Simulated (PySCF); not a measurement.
The scaffold HS-X carries different groups X. Isolated molecules, 0 K electronic values unless said otherwise. One relaxed conformer stands for each flexible species; it need not be the lowest. Strings in code marks are SMILES.

Calculation: PySCF with B3LYP-D3(BJ)/def2-TZVP. All candidates: neutral, multiplicity 1. B3LYP has the VWN-RPA correlation part, as in Gaussian. Excitations are Tamm–Dancoff values on a coarser integration grid. The basis has no diffuse functions, so Rydberg states are missing or too high.

T1 excitation (TDA): 5.84 eV
LUMO: -0.45 eV
HOMO–LUMO gap: 7.83 eV

### Question
Say which member has these values.
A. `O=C(O)S` (S–C–O–H torsion 180°, O–C–S–H torsion 0°)
B. `[SiH3]OS` (Si–O–S–H torsion 88°)
C. `OS` (H–O–S–H torsion 91°)
D. `F[Si](F)(F)S`

### Answer
D, `F[Si](F)(F)S`. The others give `[SiH3]OS` (Si–O–S–H torsion 88°): 3.28 eV, -1.36 eV, 5.45 eV; `O=C(O)S` (S–C–O–H torsion 180°, O–C–S–H torsion 0°): 5.48 eV, -0.35 eV, 7.50 eV; `OS` (H–O–S–H torsion 91°): 3.54 eV, -1.06 eV, 5.80 eV
